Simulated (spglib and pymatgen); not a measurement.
## ZrPRu structure problem

ZrPRu: orthorhombic, a = 6.4515 Å, b = 3.8828 Å, c = 7.3137 Å, α = 90.00°, β = 90.00°, γ = 90.00°.

### Question
Give the spacings of the planes (-2 2 3) and (311) and the angle between them.

### Answer
d(-2 2 3) = 1.374 Å, d(311) = 1.822 Å, angle between normals 83.6°; both lie in the zone [-1 11 -8].

### Question
Compute d for (1 2 -2) and (3 0 -2) and their interplanar angle.

### Answer
d(1 2 -2) = 1.657 Å, d(3 0 -2) = 1.854 Å, angle between normals 63.2°; both lie in the zone [-2 -2 -3].

### Question
Give the spacings of the planes (2 -1 3) and (221) and the angle between them.

### Answer
d(2 -1 3) = 1.739 Å, d(221) = 1.622 Å, angle between normals 86.8°; both lie in the zone [-7 4 6].

Coordinates from mp-22268 of the Materials Project (computed, not measured). By spglib and pymatgen, symprec 0.01 Å.
